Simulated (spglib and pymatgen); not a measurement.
An unreduced description of a crystal follows.

```cif
data_Ba2Er2Mn4O10
_chemical_formula_sum 'Ba2 Er2 Mn4 O10'
_space_group_name_H-M_alt 'P 1'
_space_group_IT_number 1
_cell_length_a 11.13872
_cell_length_b 5.60966
_cell_length_c 5.60966
_cell_angle_alpha 90.000
_cell_angle_beta 120.240
_cell_angle_gamma 120.240
loop_
_space_group_symop_operation_xyz
  'x, y, z'
loop_
_atom_site_label
_atom_site_type_symbol
_atom_site_fract_x
_atom_site_fract_y
_atom_site_fract_z
_atom_site_occupancy
Ba1 Ba 0.15805 0.32445 0.07587 1
Ba2 Ba 0.15805 0.82445 0.57587 1
Er1 Er 0.65805 0.32445 0.07587 1
Er2 Er 0.65805 0.82445 0.57587 1
Mn1 Mn 0.43451 0.60091 0.85233 1
Mn2 Mn 0.41670 0.08310 0.33452 1
Mn3 Mn 0.89940 0.06580 0.31722 1
Mn4 Mn 0.88159 0.54799 0.79941 1
O1 O 0.48014 0.89053 0.65397 1
O2 O 0.15183 0.81823 0.06965 1
O3 O 0.16427 0.33067 0.58209 1
O4 O 0.83596 0.74635 0.50979 1
O5 O 0.48014 0.40255 0.65397 1
O6 O 0.83596 0.25837 0.50979 1
O7 O 0.48014 0.89053 0.14195 1
O8 O 0.83596 0.25837 0.99777 1
O9 O 0.48014 0.40255 0.14195 1
O10 O 0.83596 0.74635 0.99777 1
```

Problem. Reduce this cell to its standard setting and name the space group.

Solution. Tetragonal, point group 4/mmm, Pearson symbol tP18; the primitive cell holds 18 atoms. Sites, in one of the equivalent choices of origin:

Space group P4/nmm, origin choice 1 (No. 129); a = 5.610 Å, b = 5.610 Å, c = 7.819 Å, α = 90.00°, β = 90.00°, γ = 90.00°

```json
[
 {"atom": "Ba", "site": "2a", "symmetry": "-4m2", "x": "0.0000", "y": "0.0000", "z": "0.0000"},
 {"atom": "Er", "site": "2b", "symmetry": "-4m2", "x": "0.5000", "y": "0.5000", "z": "0.5000"},
 {"atom": "Mn", "site": "2c", "symmetry": "4mm", "x": "0.0000", "y": "0.5000", "z": "0.2586"},
 {"atom": "Mn", "site": "2c", "symmetry": "4mm", "x": "0.5000", "y": "0.0000", "z": "0.2765"},
 {"atom": "O", "site": "8j", "symmetry": "..m", "x": "0.2560", "y": "0.2440", "z": "0.3221"},
 {"atom": "O", "site": "2c", "symmetry": "4mm", "x": "0.5000", "y": "0.0000", "z": "0.0062"}
]
```

The structure is the DFT-relaxed one (GGA, GGA+U or r2SCAN) of Materials Project entry mp-1188765. (spglib and pymatgen; tolerance 0.01 Å.)
